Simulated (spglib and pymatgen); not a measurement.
Space group I4/mmm (No. 139); a = 4.2417 Å, b = 4.2417 Å, c = 9.9491 Å, α = 90.00°, β = 90.00°, γ = 90.00°

```json
[
 {"atom": "Pr", "site": "2a", "symmetry": "4/mmm", "x": "0.0000", "y": "0.0000", "z": "0.0000"},
 {"atom": "Si", "site": "4e", "symmetry": "4mm", "x": "0.0000", "y": "0.0000", "z": "0.3800"},
 {"atom": "Pd", "site": "4d", "symmetry": "-4m2", "x": "0.0000", "y": "0.5000", "z": "0.2500"}
]
```

### Question
What layers does a cut along (001) meet, and what is the surface unit cell?

### Answer
Surface mesh 4.242 Å × 4.242 Å, angle 90.0°, area 17.99 Å². The stacking repeats (up to a lateral shift) every 4.975 Å. Layers (atoms within 0.1 Å grouped), per mesh:

| layer | height (Å) | atoms | gap to next (Å) |
|---|---|---|---|
| 1 | 0.00 | Pd2 | 1.29 |
| 2 | 1.29 | Si | 1.19 |
| 3 | 2.49 | Pr | 1.19 |
| 4 | 3.68 | Si | 1.29 |

Coordinates from mp-3278 of the Materials Project (computed, not measured). By spglib and pymatgen, symprec 0.01 Å.
